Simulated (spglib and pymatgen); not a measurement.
## Eu: one structure

```
CELL_PARAMETERS angstrom
      1.91145    -3.37872     0.00000
      1.91145     3.37872     0.00000
      0.00000     0.00000     6.41947
ATOMIC_POSITIONS crystal
  Eu 0.84957 0.15043 0.75000
  Eu 0.15043 0.84957 0.25000
```

Task: Convert this structure to an XYZ file.

Result: 
```xyz
2
Lattice="1.9115 -3.3787 0.0000 1.9115 3.3787 0.0000 0.0000 0.0000 6.4195" Properties=species:S:1:pos:R:3 pbc="T T T"
Eu     1.9115    -2.3622     4.8146
Eu     1.9115     2.3622     1.6049
```

Structure: Materials Project mp-1057315, relaxed with DFT. Analysis: spglib and pymatgen, 0.01 Å.
